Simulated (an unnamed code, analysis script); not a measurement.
Records of electronic-structure calculations. Some values are withheld and marked by numbers in brackets.

### Energy of spin spirals in MnPd

The structure is tetragonal, space group P4/mmm (No. 123). The conventional cell has a = 2.877 Å, b = 2.877 Å, c = 3.585 Å, α = 90.00°, β = 90.00°, γ = 90.00°. Mn has 8 Pd at 2.71 Å and 4 Mn at 2.88 Å nearest. Pd has 8 Mn at 2.71 Å and 4 Pd at 2.88 Å nearest. Farther neighbours are not listed.

```yaml
method: PBE, PAW set soft_2; spin spirals by the generalised Bloch theorem, no spin–orbit coupling (and 2 further levels or steps)
program: the unnamed code and analysis script 1
settings_of_one_run: cutoff 420 eV, 12×12×12 k-mesh, Fermi-Dirac occupations, smearing width 0.05 eV, cone angle 90 °, wavevectors 11, starting moments 3.89 0 μB
notes: No spin model is given, since a fit of a few shells misses single points by over 4 % of their range.
lowest_point_of_the_path: [1]
highest_point: 17.8 meV a magnetic atom
```

Q: Give the missing entries.

[1] lowest point of the path (MnPd): q = (0.5, 0.5, 0), -273 meV a magnetic atom from q = 0. The state at q = (0.5, 0.5, 0) lies 273 meV a magnetic atom below the ferromagnetic start, so that start is not the lowest state; a flat spiral with q made of halves, on one magnetic atom a cell, is a collinear order of a doubled cell.

Wall times in the study that this comes from, which may hold more runs than are used here (unnamed code, MnPd, 2 atoms, cutoff 420 eV), on shared hosts:

| run | level | k-mesh | hardware | runs | wall time |
| --- | --- | --- | --- | --- | --- |
| SCF | PBE, spin-polarised | 10×10×8 | 1 thread of Arm Neoverse V1 | 1 | 14 s |
| SCF, from a saved state | PBE, spin-polarised | 13×13×11 | 4 threads of Arm Neoverse V1 | 1 | 3.1 s |
| SCF, from a saved state | PBE, spin spiral | 12×12×12 | 1 thread of Arm Neoverse V1 | 11 | 59 s to 5.1 min each |

Each time is that of one step. Some steps read the files of earlier runs, which need not all be listed here.

[Logs and program files are shortened in this print: banners, set-up blocks, solver, clock and traceback lines can be left out without a mark of their own.]

[Logs are printed without paths, hosts, clocks, repeated set-up lines and the standing remarks that a program may print on its own settings, such as how far it seeks lower states.]

[Hosts, paths, dates, database ids (printed as entryN), source tags and the programs' standing remarks are cut or masked in the printed files.]
